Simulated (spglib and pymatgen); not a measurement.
**EuPd in Cmcm**

Space group Cmcm (No. 63); a = 4.0682 Å, b = 11.1226 Å, c = 4.4235 Å, α = 90.00°, β = 90.00°, γ = 90.00°

```tsv
atom	site	symmetry	x	y	z
Eu	4c	m2m	0.0000	0.1395	0.7500
Pd	4c	m2m	0.0000	0.5781	0.2500
```

**Question.** Expand the sites to the full conventional cell.

**Answer.** 8 atoms, in fractional coordinates:

```json
[
 {"atom": "Eu", "x": "0.0000", "y": "0.1395", "z": "0.7500"},
 {"atom": "Eu", "x": "0.0000", "y": "0.8605", "z": "0.2500"},
 {"atom": "Eu", "x": "0.5000", "y": "0.3605", "z": "0.2500"},
 {"atom": "Eu", "x": "0.5000", "y": "0.6395", "z": "0.7500"},
 {"atom": "Pd", "x": "0.0000", "y": "0.4219", "z": "0.7500"},
 {"atom": "Pd", "x": "0.0000", "y": "0.5781", "z": "0.2500"},
 {"atom": "Pd", "x": "0.5000", "y": "0.0781", "z": "0.2500"},
 {"atom": "Pd", "x": "0.5000", "y": "0.9219", "z": "0.7500"}
]
```

Coordinates from mp-1018147 of the Materials Project (computed, not measured). By spglib and pymatgen, symprec 0.01 Å.
